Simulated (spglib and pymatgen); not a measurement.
## NaCeS₂ in R-3m

Space group R-3m, hexagonal axes (No. 166); a = 4.1699 Å, b = 4.1699 Å, c = 19.8085 Å, α = 90.00°, β = 90.00°, γ = 120.00°

| atom | site | symmetry | x | y | z |
|---|---|---|---|---|---|
| Na | 3b | -3m | 0.0000 | 0.0000 | 0.5000 |
| Ce | 3a | -3m | 0.0000 | 0.0000 | 0.0000 |
| S | 6c | 3m | 0.0000 | 0.0000 | 0.2551 |

The cell is strained by +3 % along [100]; perpendicular directions and fractional coordinates are kept.

Question: What space group results, and how do the sites split?

Answer: Monoclinic, point group 2/m (order 4, from 12), Pearson symbol mS8. Geometry alone; nothing is said of energy. Sites in one of the equivalent settings:

Space group C2/m (No. 12); a = 7.223 Å, b = 4.295 Å, c = 7.028 Å, α = γ = 90.00°, β = 110.03°

| atom | site | symmetry | x | y | z |
|---|---|---|---|---|---|
| Na | 2d | 2/m | 0.0000 | 0.5000 | 0.5000 |
| Ce | 2a | 2/m | 0.0000 | 0.0000 | 0.0000 |
| S | 4i | m | 0.2449 | 0.5000 | 0.2348 |

The structure is the DFT-relaxed one (GGA, GGA+U or r2SCAN) of Materials Project entry mp-1221073. (spglib and pymatgen; tolerance 0.01 Å.)
